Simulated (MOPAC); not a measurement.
Input for MOPAC: AM1 on GeS+, 2S+1 = 2, a spin state set in the input, which need not be the lowest, a point of a bond scan (R = 2.119 Å). Charge +1.

```
AM1 1SCF PRECISE CHARGE=1 UHF MS=0.5 THREADS=1
GeS

S      0.00000000 1     0.00000000 1     0.00000000 1
Ge     0.00000000 1     0.00000000 1     2.11888000 1
```

It printed:

```
*******************************************************************************
 **                                                                           **
 **                              MOPAC v23.2.5                                **
 **                                                                           **
 *******************************************************************************
 ** MOPAC's Digital Object Identifier: https://doi.org/10.5281/zenodo.6511958 **
 **                                                                           **
 ** Please cite the open-source release paper for use of this MOPAC version:  **
 ** J. E. Moussa and J. J. P. Stewart (2026)                                  **
 ** MOPAC: An open-source semiempirical molecular orbital program             **
 ** J. Open Source Softw., 11(119), 8025, https://doi.org/10.21105/joss.08025 **
 *******************************************************************************

                              AM1 CALCULATION RESULTS

 *******************************************************************************
 *  AM1        - The AM1 Hamiltonian to be used
 *  UHF        - UNRESTRICTED HARTREE-FOCK CALCULATION
 *
 *
 *
 *                 CHARGE ON SYSTEM = +1
 *
 *
 *
 *  MS=        - IN MECI, MAGNETIC COMPONENT OF SPIN =  0.5
 *  PRECISE    - TIGHTER CRITERIA TO BE USED
 *  1SCF       - DO 1 SCF AND THEN STOP
 *  THREADS=1  - MULTI-THREADING NOT USED
 *  T=         - A TIME OF 172800.0 SECONDS REQUESTED
 *  DUMP=N     - RESTART FILE WRITTEN EVERY 7200.0 SECONDS REQUESTED
 *******************************************************************************
AM1 1SCF PRECISE CHARGE=1 UHF MS=0.5 THREADS=1
 GeS

   ATOM   CHEMICAL          X               Y               Z
  NUMBER   SYMBOL      (ANGSTROMS)     (ANGSTROMS)     (ANGSTROMS)

     1       S          0.00000000  *   0.00000000  *   0.00000000  *
     2      Ge          0.00000000  *   0.00000000  *   2.11888000  *



          CARTESIAN COORDINATES

    NO.       ATOM           X           Y           Z

     1         S          0.0000      0.0000      0.0000
     2        Ge          0.0000      0.0000      2.1189

  S: (AM1): M.J.S. DEWAR, Y-C YUAN, INORGANIC CHEMISTRY, 29, 3881:3890,  (1990)
 Ge: (AM1): M.J.S.Dewar and C.Jie, Organometallics, 8, 1544, (1989)

           Empirical Formula: S Ge  =     2 atoms



      MOLECULAR POINT GROUP   :   C*v


          UHF CALCULATION, NO. OF ALPHA ELECTRONS =    5
                           NO. OF BETA  ELECTRONS =    4

 -------------------------------------------------------------------------------
 AM1 1SCF PRECISE CHARGE=1 UHF MS=0.5 THREADS=1
 GeS



     1SCF WAS SPECIFIED, SO BFGS WAS NOT USED
     SCF FIELD WAS ACHIEVED


                              AM1 CALCULATION
                                                       MOPAC v23.2.5 Linux




          FINAL HEAT OF FORMATION =        286.20243 KCAL/MOL =    1197.47098 KJ/MOL


          COSMO AREA              =         98.17 SQUARE ANGSTROMS
          COSMO VOLUME            =         86.68 CUBIC ANGSTROMS

          IONIZATION POTENTIAL    =         15.005237 EV
          ALPHA SOMO LUMO (EV)    =        -16.770 -8.435
          BETA  SOMO LUMO (EV)    =        -15.005 -8.093
          NO. OF ALPHA ELECTRONS  =          5
          NO. OF BETA  ELECTRONS  =          4
          MOLECULAR WEIGHT        =        104.6500         POINT GROUP:  C*v

          MOLECULAR DIMENSIONS (Angstroms)

            Atom       Atom       Distance
           Ge     2    S     1     2.11888
           Ge     2    S     1     0.00000
            S     1   Ge     2     0.00000


          SCF CALCULATIONS        =          1





   ATOM   CHEMICAL          X               Y               Z
  NUMBER   SYMBOL      (ANGSTROMS)     (ANGSTROMS)     (ANGSTROMS)

     1       S          0.00000000  *   0.00000000  *   0.00000000  *
     2      Ge          0.00000000  *   0.00000000  *   2.11888000  *

                             CARTESIAN COORDINATES

   1    S        0.000000000     0.000000000     0.000000000
   2   Ge        0.000000000     0.000000000     2.118880000


           Empirical Formula: S Ge  =     2 atoms



      MOLECULAR POINT GROUP   :   C*v


          ALPHA EIGENVALUES
 -24.76688 -19.11647 -17.62239 -17.62239 -16.76994  -8.43480  -8.43480  -7.58358


           BETA EIGENVALUES
 -22.50904 -17.12945 -15.00524 -15.00524  -8.09305  -7.85960  -7.85960  -6.83303


              NET ATOMIC CHARGES AND DIPOLE CONTRIBUTIONS

  ATOM NO.   TYPE          CHARGE      No. of ELECS.   s-Pop       p-Pop
    1          S           0.173476        5.8265     1.97799     3.84853
    2         Ge           0.826524        3.1735     1.18450     1.98898
 DIPOLE           X         Y         Z       TOTAL
 POINT-CHG.     0.000     0.000     1.352     1.352
 HYBRID         0.000     0.000     0.615     0.615
 SUM            0.000     0.000     1.967     1.967


          ATOMIC ORBITAL ELECTRON POPULATIONS

     Atom    s        px        py        pz
    1  S   1.97799   1.35327   1.35327   1.14198
    2 Ge   1.18450   0.64673   0.64673   0.69552


                    (SZ)    =    0.500000
                    (S**2)  =    1.540226


          ATOMIC ORBITAL SPIN POPULATIONS

    Atom   Total    s     px     py     pz
         Atomic
    1  S  1.3747  0.003  0.540  0.540  0.292
    2 Ge -0.3747  0.536 -0.540 -0.540  0.170

 **********************
 *                    *
 * JOB ENDED NORMALLY *
 *                    *
 **********************




 == MOPAC DONE ==
```

The run finished. Its determinant has ⟨S²⟩ = 1.54, a mixture of spin states.

Cost: about 0.010 core-seconds (a rough figure).
